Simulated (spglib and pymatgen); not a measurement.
The cell below is in an arbitrary setting: basis, origin, orientation and order of atoms are not standard.

```xyz
26
Lattice="12.0436 -7.4972 0.8482 5.9141 1.6255 -2.8365 17.5541 -4.1679 2.9014" Properties=species:S:1:pos:R:3 pbc="T T T"
Ni    21.4759    -4.0924     0.3531
Ni    14.1214    -4.8151    -0.0023
O     13.2846    -3.2663     1.2145
O     22.2612    -6.0967     0.0565
O     21.0421    -7.2384     2.7672
O     17.3508    -5.1744     2.4241
O     29.9924    -9.9736     2.3816
O      6.1705    -2.0179     0.8790
O     24.6004    -6.1497     1.0079
O     14.6030    -6.1284     1.4324
O     26.4007    -8.3302     0.8316
O     15.7244    -3.6666     0.6804
O     13.4912    -3.4654    -1.5844
O     11.0437    -2.9555    -1.2243
O     19.7338    -4.6539     1.3554
O      4.4914    -0.3458    -0.5290
O     32.9008    -9.6974     1.4281
O     23.5487    -8.6671     1.8721
Te    18.0669    -7.6505     1.9817
Te    26.5864    -6.5829     1.4965
Te    26.9119   -10.0370     2.8869
Te    17.7429    -4.2187     0.8502
Te    29.4759    -8.3402     0.4055
Te    14.8129    -7.9848     1.1730
Zn    12.6537    -1.7311    -0.5647
Zn    22.8510    -6.7853     2.0382
```

Question: What is the symmetry of this crystal? Give space group, standard cell and sites.

Answer: Monoclinic, point group 2, Pearson symbol mS52; the primitive cell holds 26 atoms. Sites, in one of the equivalent choices of origin:

Space group C2 (No. 5); a = 12.477 Å, b = 5.194 Å, c = 11.592 Å, α = 90.00°, β = 98.72°, γ = 90.00°

```tsv
atom	site	symmetry	x	y	z
Zn	4c	1	0.2305	0.6958	0.0978
Ni	4c	1	0.2343	0.3106	0.6047
Te	4c	1	0.1367	0.3081	0.3098
Te	4c	1	0.3665	0.1891	0.1994
Te	2b	2	0.5000	0.1726	0.5000
Te	2a	2	0.0000	0.3371	0.0000
O	4c	1	0.2373	0.0027	0.2269
O	4c	1	0.2685	0.4797	0.2858
O	4c	1	0.0807	0.5652	0.1051
O	4c	1	0.0817	0.4418	0.6035
O	4c	1	0.1134	0.6383	0.3843
O	4c	1	0.1133	0.3686	0.8851
O	4c	1	0.1986	0.1407	0.4484
O	4c	1	0.2999	0.3552	0.0622
```

Coordinates from mp-1215818 of the Materials Project (computed, not measured). Worked out with spglib and pymatgen to 0.01 Å.
